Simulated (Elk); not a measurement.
## Several settings converged on Rb (Im-3m, 1 atom in the cell)

```
Rb
1.0
   -2.83347     2.83347     2.83347
    2.83347    -2.83347     2.83347
    2.83347     2.83347    -2.83347
Rb
1
Cartesian
  0.00000   0.00000   0.00000
```

Base method: Elk with LDA (PW92), all-electron FP-LAPW, Elk's shipped species files, APW+lo basis with extra local orbitals.

Base settings: xctype = 3; rgkmax = 8; stype = 3; swidth = 0.00367493 Ha; ngridk = 4 4 4; gmaxvr = 14 1/bohr; nxlo = 2; lorbcnd = true; lmaxi = 3.

**The k-point mesh at a smearing width of 0.05 eV**

In this ladder: swidth = 0.00183747 Ha.

```tsv
ngridk	free energy less the last step's (meV/atom)
3 3 3	-85.89
4 4 4	52.55
5 5 5	-5.17
6 6 6	12.06
8 8 8	4.46
9 9 9	-2.18
11 11 11	-1.12
13 13 13	-0.07
16 16 16	0.00
```

Coarsest ngridk that holds the free energy within 1 meV/atom of the last step, with all finer ones: 13 13 13; the step before is off by 1.1 meV/atom.

**The width of Gaussian smearing**

In this ladder: stype = 0; ngridk = 7 7 7.

Narrow widths need finer meshes than wide ones, so the last steps can hold mesh noise.

```tsv
swidth	total energy (no entropy term) less the last step's (meV/atom)
0.0367493 Ha	211.19
0.0183747 Ha	52.99
0.0110248 Ha	16.96
0.00734986 Ha	7.19
0.00367493 Ha	1.68
0.00183747 Ha	0.00
```

Widest swidth that holds the total energy (no entropy term) within 5 meV/atom of the last step, with all finer ones: 0.00367493 Ha; the step before is off by 7.2 meV/atom.

On the base run: the starting cell has typed, rounded lattice constants, without a prior relaxation at this level. Its lattice was rescaled by up to half a per cent. Values depend on the basis (sphere radii, cutoffs, local orbitals), which need not be converged.
